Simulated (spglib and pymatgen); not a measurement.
Simulated powder pattern, Cu Kα, λ = 1.54184 Å (kinematic, ideal powder, no thermal factors, no anomalous dispersion; the 14 strongest lines at most, above 1 %, up to 2θ = 90°):

| 2θ (°) | I/Imax (%) |
|---|---|
| 13.50 | 100 |
| 27.20 | 8.8 |
| 31.38 | 27 |
| 35.04 | 17 |
| 36.55 | 33 |
| 37.93 | 31 |
| 39.41 | 9.9 |
| 42.67 | 13 |
| 45.76 | 15 |
| 47.68 | 18 |
| 48.69 | 14 |
| 50.76 | 6.5 |
| 53.43 | 9.2 |
| 59.82 | 8.0 |

Problem. To which candidate does the pattern belong?
A) NaZr2CuF11, P-1 (No. 2), a = 5.5693 Å, b = 5.8899 Å, c = 7.7681 Å, α = 110.49°, β = 96.15°, γ = 105.98°
B) NaCu2(SO5)2, C2/m (No. 12), a = 8.9494 Å, b = 6.0601 Å, c = 8.2370 Å, α = γ = 90.00°, β = 121.60°
C) Na2Zr(CuS2)2, C2/m (No. 12), a = 13.7446 Å, b = 3.7405 Å, c = 7.0895 Å, α = γ = 90.00°, β = 112.33°
D) NaZrCuS3, Cmcm (No. 63), a = 3.7117 Å, b = 13.1085 Å, c = 9.8079 Å, α = β = γ = 90.00°

Solution. C, Na2Zr(CuS2)2, C2/m (No. 12), a = 13.7446 Å, b = 3.7405 Å, c = 7.0895 Å, α = γ = 90.00°, β = 112.33°

Other candidates: NaZr2CuF11, DFT-relaxed, Materials Project mp-559126; NaCu2(SO5)2, DFT-relaxed, Materials Project mp-1103905; NaZrCuS3, DFT-relaxed, Materials Project mp-9107.

Structure: Materials Project mp-556536, relaxed with DFT. By spglib and pymatgen, symprec 0.01 Å.
